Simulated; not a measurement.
Species: sum formula BNH, charge 1, multiplicity 1. 
Structure (B3LYP-D3(BJ)/def2-TZVP minimum search):
```
N
B 1 1.1994
H 1 1.0104 2 180.00
```
Charge +1, spin multiplicity 1.

Basis-set convergence of Hartree-Fock and CCSD correlation energies (hartree) with the program. Valence correlation only, unless marked. Spin-orbit coupling is left out. No relativistic terms.

The Hartree-Fock reference is unstable (checked in the largest basis), which strains HF and MP2. 

```json
[
 {"basis": "def2-SVP", "functions": "33", "E(HF)": "-79.16255", "E(corr, CCSD)": "-0.23628"},
 {"basis": "def2-TZVPP", "functions": "76", "E(HF)": "-79.24919", "E(corr, CCSD)": "-0.27694"},
 {"basis": "def2-QZVPP", "functions": "144", "E(HF)": "-79.25265", "E(corr, CCSD)": "-0.29212"}
]
```

Extrapolating the two largest sets (X = 3 and 4) as X^-3: E(corr) = (64·(-0.29212) - 27·(-0.27694))/37 = -0.3032 Eh, an estimate of the basis-set limit. The largest set recovers 96.3 % of it, the smallest 77.9 %.
